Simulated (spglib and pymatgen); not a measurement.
## K₆MnSe₄: a form to analyse

This cell was written in a non-standard basis with a shifted origin.

```
K6MnSe4
1.0
    6.32884     1.60390    18.33166
    1.53692     7.48007     2.27939
   -8.76750    -4.04397    -8.67999
K Mn Se
12 2 8
Direct
  0.62668   0.77015   0.24652
  0.42374   0.56476   0.66226
  0.95183   0.12093   0.24652
  0.33314   0.56370   0.24652
  0.00799   0.56476   0.24652
  0.77346   0.56370   0.68684
  0.18636   0.77015   0.80619
  0.53608   0.12093   0.83077
  0.33314   0.12337   0.80619
  0.95183   0.53667   0.66226
  0.00799   0.14901   0.83077
  0.62668   0.21047   0.68684
  0.81324   0.87570   0.24652
  0.14658   0.04237   0.24652
  0.67474   0.69919   0.83100
  0.09025   0.11470   0.66203
  0.81324   0.55128   0.24652
  0.67474   0.11470   0.24652
  0.86957   0.00436   0.83100
  0.14658   0.71795   0.24652
  0.28508   0.00436   0.24652
  0.28508   0.41987   0.66203
```

**Question.** Reduce this cell to its standard setting and name the space group.

**Answer.** Hexagonal, point group 6mm, Pearson symbol hP22; the primitive cell holds 22 atoms. Sites, in one of the equivalent choices of origin:

Space group P6₃mc (No. 186); a = b = 10.250 Å, c = 7.969 Å, α = β = 90.00°, γ = 120.00°

```csv
atom,site,symmetry,x,y,z
K,6c,.m.,0.2935,0.1468,0.0435
K,6c,.m.,0.5281,0.0562,0.3675
Mn,2b,3m.,0.3333,0.6667,0.2513
Se,2b,3m.,0.6667,0.3333,0.0758
Se,6c,.m.,0.1948,0.3897,0.1509
```

Structure: Materials Project mp-18481, relaxed with DFT. (spglib and pymatgen; tolerance 0.01 Å.)
